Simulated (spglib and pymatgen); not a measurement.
Space group Pnma (No. 62); a = 7.283 Å, b = 9.695 Å, c = 6.487 Å, α = 90.00°, β = 90.00°, γ = 90.00°

```tsv
atom	site	symmetry	x	y	z
Sm	4c	.m.	0.0381	0.2500	0.1403
Sm	8d	1	0.1712	0.0650	0.6754
Ir	4c	.m.	0.1193	0.7500	0.4439
```

List all atoms of the conventional cell.

16 atoms, in fractional coordinates:

| atom | x | y | z |
|---|---|---|---|
| Sm | 0.0381 | 0.2500 | 0.1403 |
| Sm | 0.4619 | 0.7500 | 0.6403 |
| Sm | 0.5381 | 0.2500 | 0.3597 |
| Sm | 0.9619 | 0.7500 | 0.8597 |
| Sm | 0.1712 | 0.0650 | 0.6754 |
| Sm | 0.1712 | 0.4350 | 0.6754 |
| Sm | 0.3288 | 0.5650 | 0.1754 |
| Sm | 0.3288 | 0.9350 | 0.1754 |
| Sm | 0.6712 | 0.0650 | 0.8246 |
| Sm | 0.6712 | 0.4350 | 0.8246 |
| Sm | 0.8288 | 0.5650 | 0.3246 |
| Sm | 0.8288 | 0.9350 | 0.3246 |
| Ir | 0.1193 | 0.7500 | 0.4439 |
| Ir | 0.3807 | 0.2500 | 0.9439 |
| Ir | 0.6193 | 0.7500 | 0.0561 |
| Ir | 0.8807 | 0.2500 | 0.5561 |

Coordinates from mp-7342 of the Materials Project (computed, not measured). Worked out with spglib and pymatgen to 0.01 Å.
